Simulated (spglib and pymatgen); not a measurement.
```
CELL_PARAMETERS angstrom
      0.00000     3.49673     3.49673
      3.49673     0.00000     3.49673
      3.49673     3.49673     0.00000
ATOMIC_POSITIONS crystal
  Mn 0.25000 0.25000 0.25000
  Cu 0.62450 0.12650 0.62450
  Cu 0.62450 0.62450 0.12650
  Cu 0.62450 0.62450 0.62450
  Cu 0.12650 0.62450 0.62450
  Sn 0.00000 0.00000 0.00000
```

Compute the reciprocal basis b1, b2, b3 (a_i·b_j = 2π δ_ij).

rows in 1/Å:
```
-0.8984   0.8984   0.8984
 0.8984  -0.8984   0.8984
 0.8984   0.8984  -0.8984
```

Zone volume 2.901 Å⁻³.

How many irreducible k-points remain of a Γ-centred 8×8×8 mesh, with time reversal?

29 of 512.

The structure is the DFT-relaxed one (GGA, GGA+U or r2SCAN) of Materials Project entry mp-1072398. By spglib and pymatgen, symprec 0.01 Å.
